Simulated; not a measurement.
Bond stretch in SeH, doublet.

Methods: UHF/aug-cc-pVDZ; UMP2 = MP2 on UHF/aug-cc-pVDZ, cores with 3d frozen; UCCSD = CCSD on UHF/aug-cc-pVDZ, cores with 3d frozen; UCCSD(T) = unnamed code with CCSD(T) on UHF/aug-cc-pVDZ, cores with 3d frozen; CASSCF(7,5)/aug-cc-pVDZ; MRCISD+Q = FIC MRCISD+Q on CASSCF(7,5)/aug-cc-pVDZ, cores with 3d frozen run with an electronic-structure code; NEVPT2 = SC NEVPT2 on CASSCF(7,5)/aug-cc-pVDZ, cores with 3d frozen; NEVPT4(SD) = FIC NEVPT4(SD) on CASSCF(7,5)/aug-cc-pVDZ, cores with 3d frozen; UCCSDT = unnamed code with CCSDT on UHF/aug-cc-pVDZ, cores with 3d frozen; UCCSDT(Q) = CCSDT(Q) on UHF/aug-cc-pVDZ, cores with 3d frozen run with an electronic-structure code; UKS-B3LYP = unrestricted B3LYP/aug-cc-pVDZ; UKS-CAM-B3LYP = unrestricted CAM-B3LYP/aug-cc-pVDZ; UKS-PBE = unrestricted PBE/aug-cc-pVDZ; FCI = full CI/aug-cc-pVDZ, cores with 3d frozen.

All curves are set to zero at 1.47 Å and compared with full CI in the same basis at 1.47, 1.50, 1.55, 1.65, 1.71, 1.83, 1.97, 2.21, 2.43, 2.64, 2.94, 3.27, 3.60, 3.94, 4.40, 5.19 Å.

Task: Order the methods by the spread of their error (largest minus smallest) over these points.

Result: UCCSDT(Q) has the smallest spread and UHF the largest. In order (kJ/mol): UCCSDT(Q) 1.04, MRCISD+Q 1.73, UCCSDT 1.94, NEVPT4(SD) 2.41, NEVPT2 10.04, UCCSD(T) 10.69, UCCSD 17.44, UKS-B3LYP 22.73, UKS-PBE 26.00, UKS-CAM-B3LYP 29.64, CASSCF(7,5) 38.46, UMP2 58.47, UHF 110.59.

Errors against full CI at some of the points (kJ/mol):

| method | 1.83 Å | 2.21 Å | 2.94 Å | 3.60 Å | 5.90 Å |
|---|---|---|---|---|---|
| UCCSDT(Q) | 0.0 | 0.2 | -0.1 | -0.1 | — |
| MRCISD+Q | 0.2 | 0.2 | -1.0 | -1.4 | — |
| UCCSDT | 0.2 | 0.8 | 0.6 | -0.1 | — |
| NEVPT4(SD) | -0.2 | -0.4 | -1.7 | -2.2 | — |
| NEVPT2 | -2.3 | -4.2 | -8.0 | -9.5 | — |
| UCCSD(T) | 0.8 | 5.1 | 5.9 | 0.0 | — |
| UCCSD | 2.8 | 10.4 | 3.8 | -3.4 | — |
| UKS-B3LYP | 1.2 | 14.6 | 21.5 | 21.9 | — |
| UKS-PBE | -4.5 | 4.5 | 20.3 | 20.9 | — |
| UKS-CAM-B3LYP | 7.9 | 27.2 | 22.5 | 21.0 | — |
| CASSCF(7,5) | -7.5 | -17.4 | -32.7 | -37.0 | — |
| UMP2 | 13.9 | 44.6 | -2.0 | -12.1 | — |
| UHF | 20.3 | -2.1 | -72.7 | -86.0 | — |

Dashes: no converged value, or the column stops at the first point that the program doubted or that broke a chosen test of continuity, which isn't proof of a fault.

The unrestricted determinant behind UHF, UMP2, UCCSD, UCCSD(T), UCCSDT, UCCSDT(Q) is spin-contaminated at 1.97 to 5.90 Å (<S²> up to 1.8, against 0.75 for a pure doublet). The unrestricted determinant behind UKS-B3LYP, UKS-PBE is spin-contaminated at 2.43 to 5.90 Å (<S²> up to 1.8, against 0.75 for a pure doublet). The unrestricted determinant behind UKS-CAM-B3LYP is spin-contaminated at 2.21 to 5.90 Å (<S²> up to 1.8, against 0.75 for a pure doublet).
